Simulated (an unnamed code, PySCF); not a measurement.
Gas-phase reaction (SMILES): C=CCN(C)[SiH3] + 2 C (CH4) + 2 N (NH3) -> C=C (C2H4) [ethene] + CC (C2H6) [ethane] + 2 CN (CH5N) [methanamine] + N[SiH3]; bond separation energy.

Geometries: B3LYP-D3(BJ)/def2-TZVP minima from the unnamed code, one conformer each, not searched for the lowest. Cores are frozen in the correlated levels unless marked. No spin-orbit coupling. Non-relativistic. Basis-set limits of correlation are two-point, X^-3; Hartree-Fock from the larger set. The bracket is a focal-point correction in the basis named. Thermal terms are rigid-rotor harmonic-oscillator values from B3LYP-D3(BJ) frequencies (unnamed code or PySCF) at 298.15 K and 1 atm. 1 Eh = 627.5095 kcal/mol.

| species | E, RI-MP2/CBS(cc-pV(T+d)Z,cc-pV(Q+d)Z)+[CCSD(T)-MP2]/cc-pV(T+d)Z (unnamed code) (Eh) | E, r2SCAN-D4/def2-TZVPD (unnamed code + dftd4) (Eh) | H - E (Eh) |
|---|---|---|---|
| C=CCN(C)[SiH3] | -502.58342 | -503.19460 | 0.15011 |
| C (CH4) | -40.46125 | -40.49957 | 0.04840 |
| C=C (C2H4) | -78.47961 | -78.56153 | 0.05494 |
| CC (C2H6) | -79.71807 | -79.79874 | 0.07887 |
| CN (CH5N) | -95.75026 | -95.83428 | 0.06816 |
| N (NH3) | -56.50668 | -56.54744 | 0.03799 |
| N[SiH3] | -346.80066 | -347.23851 | 0.05540 |

Q: Work out ΔE and ΔH at 298.15 K at the first level, then ΔH at the second.

A: 
1. ΔE = [(-78.47961) + (-79.71807) + 2×(-95.75026) + (-346.80066)] - [(-502.58342) + 2×(-40.46125) + 2×(-56.50668)] = 0.02042 Eh = 12.8 kcal/mol at RI-MP2/CBS(cc-pV(T+d)Z,cc-pV(Q+d)Z)+[CCSD(T)-MP2]/cc-pV(T+d)Z.
2. The terms H - E add up to 0.00264 Eh, so ΔH = (0.02042 + (0.00264))×627.5095 = 14.5 kcal/mol.
3. At r2SCAN-D4/def2-TZVPD the same steps give ΔE = 13.4 and ΔH = 15.0 kcal/mol, a shift of +0.5 from the first level.
4. These values are not checked against measurement here, since the tables used lack a sound gas-phase enthalpy of formation for at least one species.
